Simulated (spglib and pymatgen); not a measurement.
Simulated powder pattern, Cu Kα, λ = 1.54184 Å (kinematic, ideal powder, no thermal factors, no anomalous dispersion; the 14 strongest lines at most, above 1 %, up to 2θ = 90°):

```csv
2θ (°),I/Imax (%)
17.99,8.2
36.33,40
36.44,39
37.49,75
45.92,100
52.40,22
55.94,5.6
65.35,30
77.13,4.7
77.20,29
77.85,9.8
78.06,25
83.53,19
88.44,5.4
```

Question: To which candidate does the pattern belong?
(A) ReOs, P-6m2 (No. 187), a = b = 2.7573 Å, c = 4.3824 Å, α = β = 90.00°, γ = 120.00°
(B) Re2C, P6₃/mmc (No. 194), a = b = 2.8558 Å, c = 9.8629 Å, α = β = 90.00°, γ = 120.00°
(C) SiC, F-43m (No. 216), a = b = c = 4.3540 Å, α = β = γ = 90.00°
(D) ReP3, Pnma (No. 62), a = 15.3663 Å, b = 3.1485 Å, c = 5.1249 Å, α = β = γ = 90.00°

Answer: B, Re2C, P6₃/mmc (No. 194), a = b = 2.8558 Å, c = 9.8629 Å, α = β = 90.00°, γ = 120.00°

Other candidates: ReP3, DFT-relaxed, Materials Project mp-1188155; SiC, DFT-relaxed, Materials Project mp-8062; ReOs, DFT-relaxed, Materials Project mp-1219509.

Structure: Materials Project mp-974437, relaxed with DFT. Analysis: spglib and pymatgen, 0.01 Å.
